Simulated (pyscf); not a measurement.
Structures and frequencies: ωB97X-D3(BJ)/def2-SVP in PySCF.

Task: Estimate by transition-state theory the rate constant of F–B(F)–Cl + F–Ti(Cl)(Cl)–Cl → F–B(F)–F + Cl–Ti(Cl)(Cl)–Cl (singlet surface; B–Cl, F–Ti broken, B–F, Cl–Ti formed) at 298 K, with ωB97M-D3(BJ)/def2-TZVP energies (ideal gas, 1 atm, RRHO with modes under 100 cm⁻¹ raised to 100, one conformer, R ln 2 for chiral ones without a mode under 150 cm⁻¹; no tunnelling).

Result: The electronic barrier is 3.4 kcal/mol and the thermal terms add +12.9, so ΔG‡ = 16.3 kcal/mol. With k_BT/h = 6.21e+12 s⁻¹ and RT = 0.592 kcal/mol, and a volume of 4.06e-20 cm³ per molecule at 1 atm, k = 3.0e-19 cm³ molecule⁻¹ s⁻¹. Wigner's tunnelling factor for 116i cm⁻¹ would be 1.01. A shift of 1 kcal/mol in the barrier changes k by a factor 5.4. One saddle was located; it need not be the lowest between these sides.
